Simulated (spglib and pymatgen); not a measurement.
```
Tb5BiAu2
1.0
   -4.10104     4.10104     6.59466
    4.10104    -4.10104     6.59466
    4.10104     4.10104    -6.59466
Tb Bi Au
10 2 4
Cartesian
  0.00000   0.00000   6.59466
  0.00000   0.00000   0.00000
  1.27690   5.37793  -1.85033
  2.82414  -1.27690   8.44500
  2.82414   1.27690  -1.85033
  1.27690   2.82414   8.44500
  2.82414  -1.27690   4.74433
  1.27690   5.37793   1.85033
  1.27690   2.82414   4.74433
  2.82414   1.27690   1.85033
  0.00000   0.00000   3.29733
  0.00000   0.00000   9.89200
  5.22677   1.12573   0.00000
 -1.12573   2.97530   6.59467
  2.97530   1.12573   6.59467
  1.12573   2.97530   0.00000
```

Q: Compute the reciprocal basis b1, b2, b3 (a_i·b_j = 2π δ_ij).

A: rows in 1/Å:
```
0.0000  0.7660  0.4764
0.7660  0.0000  0.4764
0.7660  0.7660  0.0000
```

Zone volume 0.5591 Å⁻³.

Q: How many irreducible k-points remain of a Γ-centred 4×4×4 mesh, with time reversal?

A: 13 of 64.

The structure is the DFT-relaxed one (GGA, GGA+U or r2SCAN) of Materials Project entry mp-1179009. By spglib and pymatgen, symprec 0.01 Å.
